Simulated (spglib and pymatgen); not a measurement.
Space group P4/mmm (No. 123); a = 3.1406 Å, b = 3.1406 Å, c = 4.4541 Å, α = 90.00°, β = 90.00°, γ = 90.00°

| atom | site | symmetry | x | y | z |
|---|---|---|---|---|---|
| Zr | 1a | 4/mmm | 0.0000 | 0.0000 | 0.0000 |
| In | 1d | 4/mmm | 0.5000 | 0.5000 | 0.5000 |

Which lines does a powder of this crystal give with Cu Kα radiation (λ = 1.54184 Å)?

Simulated powder pattern, Cu Kα, λ = 1.54184 Å (kinematic, ideal powder, no thermal factors, no anomalous dispersion; the 30 strongest lines at most, above 1 %, up to 2θ = 90°):

| 2θ (°) | d (Å) | I/Imax (%) | hkl |
|---|---|---|---|
| 19.93 | 4.454 | 1.3 | (001) |
| 28.42 | 3.141 | 1.2 | (100) |
| 34.96 | 2.567 | 100 | (101) |
| 40.51 | 2.227 | 17 | (002) |
| 40.62 | 2.221 | 33 | (110) |
| 58.71 | 1.573 | 22 | (112) |
| 58.80 | 1.570 | 11 | (200) |
| 70.11 | 1.342 | 13 | (103) |
| 70.27 | 1.340 | 25 | (211) |
| 73.84 | 1.283 | 11 | (202) |
| 87.63 | 1.114 | 1.8 | (004) |
| 87.94 | 1.110 | 3.5 | (220) |

Coordinates from mp-1207380 of the Materials Project (computed, not measured). By spglib and pymatgen, symprec 0.01 Å.
